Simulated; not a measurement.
System: C6H11S, net charge 0, doublet state. It need not be the lowest isomer of its formula. 
Geometry from a B3LYP-D3(BJ)/def2-TZVP optimisation:
```xyz
18

C     -0.2028    -1.7744    -0.1178
C      0.8808    -1.2477    -0.9925
C      1.7943    -0.1968    -0.3180
C      1.1652     1.1818    -0.1616
S     -0.3133     1.2926     0.8968
C     -1.5306     0.4003    -0.1242
C     -1.5263    -1.1168     0.0678
H     -0.0100    -2.6841     0.4370
H      0.4652    -0.8030    -1.9054
H      1.5126    -2.0790    -1.3151
H      2.6980    -0.0814    -0.9272
H      2.1097    -0.5695     0.6589
H      1.8779     1.8678     0.2994
H      0.9074     1.5961    -1.1399
H     -2.5053     0.8065     0.1483
H     -1.3534     0.6737    -1.1660
H     -2.2700    -1.5403    -0.6296
H     -1.9031    -1.3468     1.0685
```
Charge 0, spin multiplicity 2.

Dipole moments at this geometry, in debye (magnitudes).

```tsv
level	program	dipole (D)
SVWN5/def2-TZVPD	unnamed code	1.66
PBE/def2-TZVPD	unnamed code	1.65
BLYP/def2-TZVPD	unnamed code	1.61
revPBE/def2-TZVPD	unnamed code	1.65
r2SCAN/def2-TZVPD	unnamed code	1.74
PBE0/def2-TZVPD	unnamed code	1.72
BHLYP/def2-TZVPD	unnamed code	[?]
r2SCANh/def2-TZVPD	unnamed code	1.75
r2SCAN0/def2-TZVPD	unnamed code	1.76
HSE06/def2-TZVPD	unnamed code	1.71
CAM-B3LYP/def2-TZVPD	unnamed code	1.71
wB97M-V/def2-TZVPD	unnamed code	1.66
CCSD(T)/aug-cc-pV(D+d)Z	unnamed code	[?]
```

Question: Fill in the missing entries.

Answer: 
- BHLYP/def2-TZVPD, dipole (D): 1.73
- CCSD(T)/aug-cc-pV(D+d)Z, dipole (D): 1.66
